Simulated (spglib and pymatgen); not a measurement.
```cif
data_O16Ta4Tb4
_chemical_formula_sum 'Tb4 Ta4 O16'
_space_group_name_H-M_alt 'C2/c'
_space_group_IT_number 15
_space_group_name_Hall '-C 2yc'
_cell_length_a 7.01216
_cell_length_b 10.99719
_cell_length_c 5.07046
_cell_angle_alpha 90.000
_cell_angle_beta 130.557
_cell_angle_gamma 90.000
loop_
_atom_site_label
_atom_site_type_symbol
_atom_site_symmetry_multiplicity
_atom_site_Wyckoff_symbol
_atom_site_fract_x
_atom_site_fract_y
_atom_site_fract_z
_atom_site_occupancy
Tb1 Tb 4 e 0.00000 0.36839 0.25000 1
Ta1 Ta 4 e 0.00000 0.10146 0.75000 1
O1 O 8 f 0.24180 0.03132 0.21176 1
O2 O 8 f 0.34304 0.29015 0.33929 1
```

Task: Do the factor-group analysis of the Γ-point phonons.

Result: Point group 2/m, 12 atoms in the primitive cell, 36 modes. Γ = 8Ag + 10Bg + 8Au + 10Bu. Acoustic: Au + 2Bu. IR active: 7Au + 8Bu. Raman active: 8Ag + 10Bg. Silent: none. (Labels as in phonopy's character tables, standard setting.)

Coordinates from mp-554593 of the Materials Project (computed, not measured). By spglib and pymatgen, symprec 0.01 Å.
